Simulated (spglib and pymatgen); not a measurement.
Space group I4/mmm (No. 139); a = 4.237 Å, b = 4.237 Å, c = 9.953 Å, α = 90.00°, β = 90.00°, γ = 90.00°

| atom | site | symmetry | x | y | z |
|---|---|---|---|---|---|
| Eu | 2a | 4/mmm | 0.0000 | 0.0000 | 0.0000 |
| Si | 4e | 4mm | 0.0000 | 0.0000 | 0.3784 |
| Pd | 4d | -4m2 | 0.0000 | 0.5000 | 0.2500 |

### Question
What layers does a cut along (110) meet, and what is the surface unit cell?

### Answer
Surface mesh 5.809 Å × 5.809 Å, angle 117.9°, area 29.82 Å². The stacking repeats (up to a lateral shift) every 2.996 Å. Layers (atoms within 0.1 Å grouped), per mesh:

```csv
layer,height (Å),atoms,gap to next (Å)
1,0.00,Pd2,1.50
2,1.50,Eu Si2,1.50
```

Coordinates from mp-20115 of the Materials Project (computed, not measured). Analysis: spglib and pymatgen, 0.01 Å.
